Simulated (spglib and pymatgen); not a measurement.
Total pair distribution g(r) of the ideal crystal, all pairs weighted alike, broadened by a Gaussian of σ = 0.08 Å:

```
r (Å) | g(r)
      2.2 |  0.00
      2.3 |  0.02
      2.4 | ### 0.34
      2.5 | ################ 1.71
      2.6 | ################## 2.01
      2.7 | ##### 0.54
      2.8 |  0.03
      2.9 |  0.01
      3.0 | ## 0.21
      3.1 | ############ 1.30
      3.2 | ############################# 3.20
      3.3 | ############################## 3.30
      3.4 | ############# 1.39
      3.5 | #### 0.46
      3.6 | ## 0.21
      3.7 | ##### 0.60
      3.8 | ############ 1.35
      3.9 | ################ 1.74
      4.0 | ############## 1.60
      4.1 | ############# 1.41
      4.2 | ############## 1.58
      4.3 | ############## 1.51
      4.4 | ############### 1.66
      4.5 | ####### 0.77
      4.6 | ###### 0.61
      4.7 | ####### 0.75
      4.8 | ### 0.29
      4.9 | ## 0.22
      5.0 | ####### 0.82
      5.1 | ######## 0.85
      5.2 | ### 0.28
      5.3 | ### 0.37
      5.4 | ######## 0.89
      5.5 | ########### 1.25
      5.6 | ######### 1.01
      5.7 | ######## 0.93
      5.8 | ########## 1.15
      5.9 | ########### 1.21
      6.0 | ########## 1.05
```

Task: Pick the candidate that matches the pair distribution.
A. Yb2CdS4, Fd-3m, origin choice 1 (No. 227), a = b = c = 11.3475 Å, α = β = γ = 90.00°
B. BaHfS3, Pnma (No. 62), a = 7.0447 Å, b = 9.9760 Å, c = 7.0192 Å, α = β = γ = 90.00°
C. Ba2CdS3, Pnma (No. 62), a = 9.0270 Å, b = 4.3833 Å, c = 17.4462 Å, α = β = γ = 90.00°
D. Ba4Zr3S10, I4/mmm (No. 139), a = b = 5.0489 Å, c = 35.9262 Å, α = β = γ = 90.00°

Result: C, Ba2CdS3, Pnma (No. 62), a = 9.0270 Å, b = 4.3833 Å, c = 17.4462 Å, α = β = γ = 90.00°

Other candidates: Ba4Zr3S10, DFT-relaxed, Materials Project mp-14883; Yb2CdS4, DFT-relaxed, Materials Project mp-2959; BaHfS3, DFT-relaxed, Materials Project mp-1105549.

The structure is the DFT-relaxed one (GGA, GGA+U or r2SCAN) of Materials Project entry mp-18309. (spglib and pymatgen; tolerance 0.01 Å.)
